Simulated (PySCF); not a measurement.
Gas-phase reaction: 2 BaF + H₂ ⇌ 2 Ba + 2 HF

Energies from PySCF, thermal terms from the rigid-rotor harmonic-oscillator model, ideal gas at 1 bar. The comparison is the NASA 1993 polynomial table, which mixes measured and estimated data. † marks an energy on the PBE0/def2-TZVP geometry and frequencies. Open shells (unrestricted): BaF (multiplicity 2); the rest are closed-shell singlets. Ba: scalar-relativistic def2 core potential, no spin-orbit coupling. The table's entry may be an old estimate for BaF (not checked at source).

PBE0/def2-QZVP† gives ΔH°(298 K) = 450.3 kJ.

Problem. What does M06-2X/def2-TZVP† give, and where does the table lie?

Solution. M06-2X/def2-TZVP†: 378.9 kJ. Table: 457.4 kJ.
